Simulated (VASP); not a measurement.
# CrTe2 with PBEsol + D3(BJ) + U: from relaxation to properties, part 6 of 11

Aim: relax CrTe2, then compute properties on the relaxed cell. The start is a computed cell from the Materials Project.

VASP 6.6.1, plane waves and PAW; the level of theory is named at each step.

Still holding for the runs below: The magnetic order is the lowest of the few collinear ones that converged above; longer or canted patterns were not tried. With U or an open f shell each start may have settled in an orbital state of its own, so the order itself isn't shown. The cell is doubled for it, so bands and modes from the zone boundary of the chemical cell fold onto Γ and the labels are those of the larger cell. The k-mesh is coarse for a metal. A U on the itinerant d states of such a compound is hard to justify; it moves the bands at the Fermi level and favours large moments.

So far. Step 6 (The orders side by side): The session goes on in the lowest magnetic state found: antiferromagnetic, q = (0, 0, 1/2). The patterns fill cells of other size, so they are sampled unlike, which blurs small differences between them. The next one lies 8.8 meV an atom higher. Step 7 (Full relaxation (PBEsol + D3(BJ) + U)): It ends with a largest force of 0.005 eV/Å and a pressure of 0.01 GPa. The relaxed cell has a = 3.848, c = 5.620 Å (conventional setting).

**8. Second relaxation**

Level of this step: PBEsol with D3(BJ), DFT+U (Cr d 4 eV), spin-polarised from an antiferromagnetic start; plane waves and PAW (Cr_pv, Te) (VASP).

A relaxation keeps the plane waves of the cell it began with, so it is repeated from the new cell, on a basis made for it.

File INCAR:

```
SYSTEM = CrTe2
PREC = Accurate
ENCUT = 400
EDIFF = 1E-06
NELM = 100
ISMEAR = 0
SIGMA = 0.05
LREAL = .FALSE.
ALGO = Normal
GGA = PS
IVDW = 12
NBANDS = 33
ISPIN = 2
MAGMOM = 3.46 -3.46 -0.24 0.24 -0.24 0.24
LDAU = .TRUE.
LDAUTYPE = 2
LDAUL = 2 -1
LDAUU = 4 0
LDAUJ = 0 0
LDAUPRINT = 1
LASPH = .TRUE.
LMAXMIX = 4
LORBIT = 11
LWAVE = .FALSE.
LCHARG = .FALSE.
KPAR = 8
IBRION = 2
NSW = 60
ISIF = 3
EDIFFG = -0.01
```

File POSCAR:

```
CrTe2
1.0
    3.8479018705      0.0000000000      0.0000000000
   -1.9239509353      3.3323807712      0.0000000000
    0.0000000000      0.0000000000     11.2403767197
Cr Te
2 4
Direct
    0.0000000000      0.0000000000      0.2500000000
    0.0000000000      0.0000000000      0.7500000000
    0.3333333300      0.6666666700      0.1122848020
    0.3333333300      0.6666666700      0.6122848020
    0.6666666700      0.3333333300      0.3877151980
    0.6666666700      0.3333333300      0.8877151980
```

File KPOINTS:

```
Automatic mesh
0
Gamma
8 8 3
0 0 0
```

Potentials, in the order of the species: Cr_pv and Te (PBE family, release 64).

Launch:

```bash
> mpirun -np 8 vasp_std
```

Output:

```text
[... set-up lines as in an earlier step ...]
 entering main loop
       N       E                     dE             d eps       ncg     rms          rms(c)
DAV:   1     0.334128814098E+03    0.33413E+03   -0.20408E+04  3812   0.109E+03
DAV:   2    -0.374345022723E+01   -0.33787E+03   -0.32251E+03  3618   0.299E+02
DAV:   3    -0.292647614105E+02   -0.25521E+02   -0.24066E+02  4190   0.790E+01
DAV:   4    -0.300538784319E+02   -0.78912E+00   -0.78310E+00  3877   0.137E+01
DAV:   5    -0.300747960825E+02   -0.20918E-01   -0.20910E-01  4748   0.249E+00    0.210E+01
DAV:   6    -0.355759424854E+02   -0.55011E+01   -0.47636E+01  4019   0.576E+01    0.287E+01
DAV:   7    -0.296202523888E+02    0.59557E+01   -0.21101E+01  4010   0.482E+01    0.905E+00
DAV:   8    -0.300334399221E+02   -0.41319E+00   -0.23680E+00  3873   0.656E+00    0.485E+00
DAV:   9    -0.300737424367E+02   -0.40303E-01   -0.32904E-01  4378   0.353E+00    0.276E+00
DAV:  10    -0.300977046262E+02   -0.23962E-01   -0.12132E-01  4059   0.296E+00    0.215E+00
DAV:  11    -0.301300355466E+02   -0.32331E-01   -0.33073E-02  4027   0.129E+00    0.146E+00
DAV:  12    -0.301255627288E+02    0.44728E-02   -0.17211E-02  4369   0.113E+00    0.837E-01
DAV:  13    -0.301231970251E+02    0.23657E-02   -0.63946E-03  4308   0.693E-01    0.481E-01
DAV:  14    -0.301237491497E+02   -0.55212E-03   -0.37833E-03  4496   0.428E-01    0.156E-01
DAV:  15    -0.301239297711E+02   -0.18062E-03   -0.44684E-04  3776   0.138E-01    0.611E-02
DAV:  16    -0.301239598230E+02   -0.30052E-04   -0.61847E-05  4297   0.519E-02    0.311E-02
DAV:  17    -0.301239619491E+02   -0.21261E-05   -0.83280E-06  4277   0.206E-02    0.232E-02
DAV:  18    -0.301239625691E+02   -0.62007E-06   -0.11812E-06  2817   0.716E-03
   1 F= -.33197844E+02 E0= -.33196728E+02  d E =-.331978E+02  mag=    -0.0000
 curvature:   0.00 expect dE= 0.000E+00 dE for cont linesearch  0.000E+00
 trial: gam= 0.00000 g(F)=  0.568E-05 g(S)=  0.125E-03 ort = 0.000E+00 (trialstep = 0.100E+01)
 search vector abs. value=  0.131E-03
 bond charge predicted
       N       E                     dE             d eps       ncg     rms          rms(c)
DAV:   1    -0.301211799652E+02    0.27820E-02   -0.18248E-02  3864   0.122E+00    0.296E-01
DAV:   2    -0.301205986609E+02    0.58130E-03   -0.69966E-03  4028   0.100E+00    0.304E-01
DAV:   3    -0.301202794440E+02    0.31922E-03   -0.10535E-03  3951   0.377E-01    0.694E-02
DAV:   4    -0.301202358536E+02    0.43590E-04   -0.20508E-04  4307   0.105E-01    0.416E-02
DAV:   5    -0.301202194449E+02    0.16409E-04   -0.53350E-05  4083   0.433E-02    0.214E-02
DAV:   6    -0.301202183748E+02    0.10701E-05   -0.50570E-06  4573   0.109E-02    0.189E-02
DAV:   7    -0.301202183381E+02    0.36731E-07   -0.56914E-07  1844   0.689E-03
   2 F= -.33197930E+02 E0= -.33196821E+02  d E =-.857753E-04  mag=    -0.0000
 trial-energy change:   -0.000086  1 .order   -0.000085   -0.000131   -0.000039
 step:   1.4287(harm=  1.4287)  dis= 0.00037  next Energy=   -33.197937 (dE=-0.935E-04)
 reached required accuracy - stopping structural energy minimisation
```

It took 74 s on 8 MPI ranks of Intel Xeon Platinum 8259CL at 2.50GHz (Skylake/Cascade Lake), shared host; peak memory 3 GiB.

From OUTCAR (step 8):

```text
   ENCUT  =  400.0 eV  29.40 Ry    5.42 a.u.   6.27  6.27 18.33*2*pi/ulx,y,z

   NELECT =      48.0000    total number of electrons

 Edisp (eV)   -3.07388

atom =   1  type =  1  l = 2

 onsite density matrix

spin component  1

  0.8007 -0.0000  0.0000 -0.1291 -0.0000
 -0.0000  0.6803 -0.0000 -0.0000 -0.1291
  0.0000 -0.0000  0.8734 -0.0000  0.0000
 -0.1291 -0.0000 -0.0000  0.6803  0.0000
 -0.0000 -0.1291  0.0000  0.0000  0.8007

spin component  2

  0.0615  0.0000  0.0000  0.0523 -0.0000
  0.0000  0.1050  0.0000 -0.0000  0.0523
  0.0000  0.0000  0.0225  0.0000  0.0000
  0.0523 -0.0000  0.0000  0.1050 -0.0000
 -0.0000  0.0523  0.0000 -0.0000  0.0615

 occupancies and eigenvectors

  o =  0.0225  v =  0.0000  0.0000  0.0000  0.0000  0.0000 -0.0000  0.0000  1.0000  0.0000 -0.0000      0.0000  0.0000  0.0000  0.0000  0.0000  0.0000  0.0000  0.0000  0.0000  0.0000
  o =  0.0266  v =  0.0000  0.0000  0.0000  0.0000  0.0000 -0.7980  0.1568 -0.0000  0.5324 -0.2351      0.0000  0.0000  0.0000  0.0000  0.0000  0.0000  0.0000  0.0000  0.0000  0.0000
  o =  0.0266  v =  0.0000  0.0000  0.0000  0.0000  0.0000 -0.2351 -0.5324  0.0000  0.1568  0.7980      0.0000  0.0000  0.0000  0.0000  0.0000  0.0000  0.0000  0.0000  0.0000  0.0000
  o =  0.1398  v =  0.0000  0.0000  0.0000  0.0000  0.0000 -0.5323 -0.2354 -0.0000 -0.7979 -0.1571      0.0000  0.0000  0.0000  0.0000  0.0000  0.0000  0.0000  0.0000  0.0000  0.0000
  o =  0.1398  v =  0.0000  0.0000  0.0000  0.0000  0.0000  0.1571 -0.7979 -0.0000  0.2354 -0.5323      0.0000  0.0000  0.0000  0.0000  0.0000  0.0000  0.0000  0.0000  0.0000  0.0000
  o =  0.5981  v =  0.5154  0.2387 -0.0000  0.8089  0.1521  0.0000  0.0000  0.0000  0.0000  0.0000      0.0000  0.0000  0.0000  0.0000  0.0000  0.0000  0.0000  0.0000  0.0000  0.0000
  o =  0.5981  v =  0.1521 -0.8089  0.0000  0.2387 -0.5154  0.0000  0.0000  0.0000  0.0000  0.0000      0.0000  0.0000  0.0000  0.0000  0.0000  0.0000  0.0000  0.0000  0.0000  0.0000
  o =  0.8734  v =  0.0000 -0.0000 -1.0000 -0.0000  0.0000  0.0000  0.0000  0.0000  0.0000  0.0000      0.0000  0.0000  0.0000  0.0000  0.0000  0.0000  0.0000  0.0000  0.0000  0.0000
  o =  0.8829  v =  0.8089 -0.1521  0.0000 -0.5154  0.2387  0.0000  0.0000  0.0000  0.0000  0.0000      0.0000  0.0000  0.0000  0.0000  0.0000  0.0000  0.0000  0.0000  0.0000  0.0000
  o =  0.8829  v = -0.2387 -0.5154  0.0000  0.1521  0.8089  0.0000  0.0000  0.0000  0.0000  0.0000      0.0000  0.0000  0.0000  0.0000  0.0000  0.0000  0.0000  0.0000  0.0000  0.0000

atom =   2  type =  1  l = 2

 onsite density matrix

spin component  1

spin component  2

  0.8007 -0.0000  0.0000 -0.1291  0.0000
 -0.0000  0.6803 -0.0000 -0.0000 -0.1291
  0.0000 -0.0000  0.8734 -0.0000  0.0000
 -0.1291 -0.0000 -0.0000  0.6803  0.0000
  0.0000 -0.1291  0.0000  0.0000  0.8007

 occupancies and eigenvectors

  o =  0.0225  v = -0.0000  0.0000  1.0000  0.0000 -0.0000  0.0000  0.0000  0.0000  0.0000  0.0000      0.0000  0.0000  0.0000  0.0000  0.0000  0.0000  0.0000  0.0000  0.0000  0.0000
  o =  0.0266  v = -0.7977  0.1573 -0.0000  0.5322 -0.2358  0.0000  0.0000  0.0000  0.0000  0.0000      0.0000  0.0000  0.0000  0.0000  0.0000  0.0000  0.0000  0.0000  0.0000  0.0000
  o =  0.0266  v = -0.2358 -0.5322  0.0000  0.1573  0.7977  0.0000  0.0000  0.0000  0.0000  0.0000      0.0000  0.0000  0.0000  0.0000  0.0000  0.0000  0.0000  0.0000  0.0000  0.0000
  o =  0.1398  v = -0.5323 -0.2354 -0.0000 -0.7979 -0.1570  0.0000  0.0000  0.0000  0.0000  0.0000      0.0000  0.0000  0.0000  0.0000  0.0000  0.0000  0.0000  0.0000  0.0000  0.0000
  o =  0.1398  v =  0.1570 -0.7979 -0.0000  0.2354 -0.5323  0.0000  0.0000  0.0000  0.0000  0.0000      0.0000  0.0000  0.0000  0.0000  0.0000  0.0000  0.0000  0.0000  0.0000  0.0000
  o =  0.5981  v =  0.0000  0.0000  0.0000  0.0000  0.0000  0.5154  0.2387 -0.0000  0.8089  0.1521      0.0000  0.0000  0.0000  0.0000  0.0000  0.0000  0.0000  0.0000  0.0000  0.0000
  o =  0.5981  v =  0.0000  0.0000  0.0000  0.0000  0.0000  0.1521 -0.8089  0.0000  0.2387 -0.5154      0.0000  0.0000  0.0000  0.0000  0.0000  0.0000  0.0000  0.0000  0.0000  0.0000
  o =  0.8734  v =  0.0000  0.0000  0.0000  0.0000  0.0000  0.0000 -0.0000 -1.0000 -0.0000  0.0000      0.0000  0.0000  0.0000  0.0000  0.0000  0.0000  0.0000  0.0000  0.0000  0.0000
  o =  0.8829  v =  0.0000  0.0000  0.0000  0.0000  0.0000  0.8089 -0.1521  0.0000 -0.5154  0.2387      0.0000  0.0000  0.0000  0.0000  0.0000  0.0000  0.0000  0.0000  0.0000  0.0000
  o =  0.8829  v =  0.0000  0.0000  0.0000  0.0000  0.0000 -0.2387 -0.5154  0.0000  0.1521  0.8089      0.0000  0.0000  0.0000  0.0000  0.0000  0.0000  0.0000  0.0000  0.0000  0.0000

 E-fermi :   7.3429

 spin component 1
 k-point     1 :       0.0000    0.0000    0.0000
  band No.  band energies     occupation
    ...
     16       5.2093      1.00000
     17       5.2395      1.00000
     18       6.3745      1.00000
     19       6.3745      1.00000
     20       6.4392      1.00000
     21       7.5888      0.00000
     22       7.5888      0.00000
     23       8.3900      0.00000
     24       8.3900      0.00000
     25       9.5888      0.00000
    ...

 k-point     2 :       0.1250    0.0000    0.0000
  band No.  band energies     occupation
    ...
     17       5.2895      1.00000
     18       5.7439      1.00000
     19       6.2620      1.00000
     20       6.3195      1.00000
     21       7.0318      1.00000
     22       7.3682      0.23728
     23       7.6508      0.00000
     24       7.9601      0.00000
     25       8.4836      0.00000
     26       9.6414      0.00000
    ...

 Edisp (eV)   -3.07771

  Total       0.02697     0.02697    -0.04732    -0.00000    -0.00000     0.00000
  in kB       0.30020     0.30020    -0.52667    -0.00000    -0.00000     0.00000
  external pressure =        0.02 kB  Pullay stress =        0.00 kB

 POSITION                                       TOTAL-FORCE (eV/Angst)
 -----------------------------------------------------------------------------------
      1.92374      3.33201      2.80731         0.000000      0.000000      0.000000
      1.92374      3.33201      8.42193         0.000000      0.000000      0.000000
     -0.00000      2.22134      1.26113         0.000000     -0.000000     -0.001574
     -0.00000      2.22134      6.87575         0.000000     -0.000000     -0.001574
      1.92374      1.11067      4.35349        -0.000000      0.000000      0.001574
      1.92374      1.11067      9.96810        -0.000000      0.000000      0.001574
 -----------------------------------------------------------------------------------
    total drift:                                0.000000     -0.000000      0.000000

  FREE ENERGIE OF THE ION-ELECTRON SYSTEM (eV)
  ---------------------------------------------------
  free  energy   TOTEN  =       -33.1979296867 eV

  energy  without entropy=      -33.1957121437  energy(sigma->0) =      -33.19682092

 magnetization (x)
# of ion       s       p       d       tot
------------------------------------------
    1        0.048   0.040   3.467   3.555
    2       -0.048  -0.040  -3.467  -3.555
    3        0.001  -0.237   0.011  -0.226
    4       -0.001   0.237  -0.011   0.226
    5        0.001  -0.237   0.011  -0.226
    6       -0.001   0.237  -0.011   0.226
--------------------------------------------------
tot          0.000  -0.000  -0.000  -0.000

[... 4 parts as in an earlier step ...]

[... 13 further parts left out ...]
```

Little changed from the start: no atom moved by 0.005 Å and no cell edge by 0.1 %.

This step gave:

```
free energy (TOTEN)             : -33.20 eV
energy at zero smearing         : -33.20 eV
Fermi energy                    : 7.343 eV
pressure                        : 0.002458 GPa
SCF cycles over all ionic steps : 25
```

It ends with a largest force of 0.002 eV/Å and a pressure of 0.00 GPa. The volume moved by only 0.12 %, so the volume is settled.

[end of part 6 of 11]

[Lines on the potential files, build, host, timing and source positions are cut from VASP's logs without a mark.]

[Logs are printed without paths, hosts, clocks, repeated set-up lines and the standing remarks that a program may print on its own settings, such as how far it seeks lower states.]

[Hosts, paths, dates, database ids (printed as entryN), source tags and the programs' standing remarks are cut or masked in the printed files.]

[A measured line is paired with the nearest computed mode of its activity, which favours agreement.]

[In band tables of VASP the shares of atoms and orbitals are scaled to a sum of 1 inside the atoms' spheres.]
